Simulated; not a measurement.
Unnamed-code run on the (001) slab of TiN (cut from a parent of space group no. 225; 8 atoms in the cell): self-consistent single point.

Level of theory: PBEsol, default PAW files made with PBE (plane waves; the unnamed code).

```
CELL_PARAMETERS angstrom
      3.01312     0.00000     0.00000
     -3.01312     3.01312     0.00000
      0.00000     0.00000    20.39181
ATOMIC_POSITIONS crystal
  N  0.00000 0.50000 0.44776
  N  0.00000 0.00000 0.34327
  N  0.00000 0.50000 0.65673
  N  0.00000 0.00000 0.55224
  Ti 0.00000 0.00000 0.44776
  Ti 0.00000 0.50000 0.34327
  Ti 0.00000 0.00000 0.65673
  Ti 0.00000 0.50000 0.55224
```

Reference input (self-consistent single point, DFT, PBEsol, plane waves, default PAW files made with PBE): basis.ecutwfc = 30.9 Ry; kpoints.mp_grid.grid = 12 12 1; hamiltonian.xc = pbesol; hamiltonian.pseudopotentials = {kind: paw} (the program's default PAW files); scf.occupations.method = fermi_dirac; scf.occupations.width = 0.0073 Ry. This run's input differs from it in these lines:

Input for the unnamed code:
```diff
@@ -17,3 +17,3 @@
 kpoints:
-  mp_grid: { grid: [12, 12, 1] }
+  mp_grid: { grid: [11, 11, 1] }
 hamiltonian:
```

Output (repeated stretches shortened):

```
SCF iter   1: F=—  HF=-11422.675614 eV  |F-HF|=—  |Δ(HF+E_count)|=         —  Δρ=1.09e-2  dr2=4.50e-1  ethr=1.77e-3  ⟨swp⟩=6.8  Hψ=3894  notcnv=0
all-band conjugate gradients solve this SCF's bands
preconditioner: auto → LDOS
SCF iter   2: F=—  HF=-11422.645034 eV  |F-HF|=—  |Δ(HF+E_count)|=   3.06e-2  Δρ=6.99e-3  dr2=7.91e-2  ethr=6.62e-4  ⟨swp⟩=2.0  Hψ=1591  notcnv=0
   [... lines left out ...]
SCF iter   5: F=—  HF=-11422.628029 eV  |F-HF|=—  |Δ(HF+E_count)|=   2.08e-5  Δρ=7.04e-5  dr2=2.70e-5  ethr=4.88e-7  ⟨swp⟩=2.5  Hψ=1279  notcnv=0
SCF iter   6: F=—  HF=-11422.628254 eV  |F-HF|=—  |Δ(HF+E_count)|=   2.25e-4  Δρ=3.18e-5  dr2=6.66e-6  ethr=3.96e-8  ⟨swp⟩=2.8  Hψ=1685  notcnv=0
SCF iter   7: F=—  HF=-11422.628254 eV  |F-HF|=—  |Δ(HF+E_count)|=   2.22e-7  Δρ=2.67e-5  dr2=1.59e-6  ethr=9.79e-9  ⟨swp⟩=2.4  Hψ=1519  notcnv=0
SCF iter   8: F=-11422.628253 eV  HF=-11422.628253 eV  |F-HF|=5.40e-8  |Δ(HF+E_count)|=   4.55e-7  Δρ=3.89e-6  dr2=6.54e-8  ethr=1.47e-10  ⟨swp⟩=7.2  Hψ=4606  notcnv=0
SCF 1 converged in 8 iterations: F = -11422.628253 eV  dr2 = 6.54e-8
Free energy (F): -11422.628253 eV
Internal energy: -11422.460742 eV  (E = F + TS)
E sigma→0 (E₀):  -11422.544498 eV
Entropy (-TS):   -0.167512 eV (-20.939 meV/atom)
Fermi energy:    5.452950 eV
--- Forces (eV/Å), atoms counted from 1 ---
  atom   1  N     -0.00000000     0.00000000    -0.74025378
  atom   2  N     -0.00000000     0.00000000    -0.85816803
  atom   3  N      0.00000000     0.00000000     0.85816803
  atom   4  N      0.00000000     0.00000000     0.74025378
  atom   5  Ti    -0.00000000     0.00000000    -0.11043866
  atom   6  Ti    -0.00000000     0.00000000     2.16995398
  atom   7  Ti     0.00000000     0.00000000    -2.16995398
  atom   8  Ti     0.00000000     0.00000000     0.11043866
--- Stress (GPa, compression-positive) ---
       -9.135561       0.000000       0.000000
        0.000000      -9.135561      -0.000000
        0.000000      -0.000000      -5.689241
  P = ⅓ Tr σ = -7.9868 GPa (-79.868 kbar)
  The stress holds the Pulay correction. Without it, at fixed plane waves, as pw.x and ABINIT print it: P = -8.1908 GPa
```

The run converged in 8 iterations. Against the reference run the free energy stays essentially unchanged (within 1 meV/atom) and the largest force goes from 2.181 to 2.170 eV/Å.

The starting cell has typed, rounded lattice constants, without a prior relaxation at this level. The slab is cut from that crystal, and its faces are unrelaxed. Its lattice was rescaled by up to half a per cent. Spin polarisation is off, so a magnetic state, if there is one, cannot be reached. Forces in this geometry exceed 1 eV/Å.
